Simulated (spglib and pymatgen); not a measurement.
Ce$_{2}$PPt$_{8}$: a form to analyse

Here is the system:

```yaml
crystal:
  lattice:
    - [4.27436, 0.00000, 0.00000]
    - [0.00000, 8.73181, 2.71232]
    - [0.00000, -8.73181, 2.71232]
  atoms:
    - { symbol: Ce, position: [0.50000, 0.38026, 0.62882] }
    - { symbol: Ce, position: [0.50000, 0.62882, 0.38026] }
    - { symbol: P, position: [0.00000, 0.77626, 0.77626] }
    - { symbol: Pt, position: [0.00000, 0.88941, 0.10881] }
    - { symbol: Pt, position: [0.00000, 0.10881, 0.88941] }
    - { symbol: Pt, position: [0.00000, 0.51026, 0.01632] }
    - { symbol: Pt, position: [0.00000, 0.01632, 0.51026] }
    - { symbol: Pt, position: [0.50000, 0.80597, 0.20745] }
    - { symbol: Pt, position: [0.50000, 0.20745, 0.80597] }
    - { symbol: Pt, position: [0.50000, 0.99469, 0.99469] }
    - { symbol: Pt, position: [0.00000, 0.36818, 0.36818] }
```

Question: Find the space group, the conventional cell and the occupied Wyckoff positions.

Answer: Orthorhombic, point group mm2, Pearson symbol oS22; the primitive cell holds 11 atoms. Sites, in one of the equivalent choices of origin:

Space group Amm2 (No. 38); a = 4.274 Å, b = 17.464 Å, c = 5.425 Å, α = 90.00°, β = 90.00°, γ = 90.00°

| atom | site | symmetry | x | y | z |
|---|---|---|---|---|---|
| Ce | 4e | m.. | 0.5000 | 0.1243 | 0.4955 |
| P | 2a | mm2 | 0.0000 | 0.0000 | 0.2237 |
| Pt | 4d | m.. | 0.0000 | 0.1097 | 0.0009 |
| Pt | 4d | m.. | 0.0000 | 0.2530 | 0.2367 |
| Pt | 4e | m.. | 0.5000 | 0.2993 | 0.4933 |
| Pt | 2b | mm2 | 0.5000 | 0.5000 | 0.5053 |
| Pt | 2a | mm2 | 0.0000 | 0.0000 | 0.6318 |

Coordinates from mp-1102498 of the Materials Project (computed, not measured). By spglib and pymatgen, symprec 0.01 Å.
